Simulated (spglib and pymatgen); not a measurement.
Film: HoSF, P4/nmm, origin choice 1 (No. 129), a = b = 3.7438 Å, c = 6.7873 Å, α = β = γ = 90.00°.

Substrate: Pt, Fm-3m (No. 225), a = b = c = 3.9432 Å, α = β = γ = 90.00°; face (111).

Q: Find a small coincidence cell for low-index faces of HoSF on Pt (111), and its misfit.

A: Several could match; the one computed here: lattice matching after Zur and McGill, cells up to 250 Å², about 3 % in length and 1 % in angle, strain as put on the film; geometry alone, chemistry at the interface ignored.

```json
[
 {"film face": "(001)", "film meshes": "10", "substrate meshes": "21", "area (Å²)": "141.4", "side 1 (Å)": "7.38", "side 2 (Å)": "19.52", "angle (°)": "79.1", "strain 1 (%)": "-1.5", "strain 2 (%)": "+2.2"},
 {"film face": "(100)", "film meshes": "none", "substrate meshes": "–", "area (Å²)": "–", "side 1 (Å)": "–", "side 2 (Å)": "–", "angle (°)": "–", "strain 1 (%)": "–", "strain 2 (%)": "–"},
 {"film face": "(110)", "film meshes": "4", "substrate meshes": "21", "area (Å²)": "141.4", "side 1 (Å)": "8.36", "side 2 (Å)": "17.41", "angle (°)": "76.1", "strain 1 (%)": "-2.8", "strain 2 (%)": "+1.1"},
 {"film face": "(101)", "film meshes": "7", "substrate meshes": "30", "area (Å²)": "202.0", "side 1 (Å)": "8.36", "side 2 (Å)": "24.31", "angle (°)": "83.4", "strain 1 (%)": "-2.8", "strain 2 (%)": "+2.3"}
]
```

Pt: Structure: Materials Project mp-126, relaxed with DFT.

Structure: Materials Project mp-10931, relaxed with DFT. By spglib and pymatgen, symprec 0.01 Å.
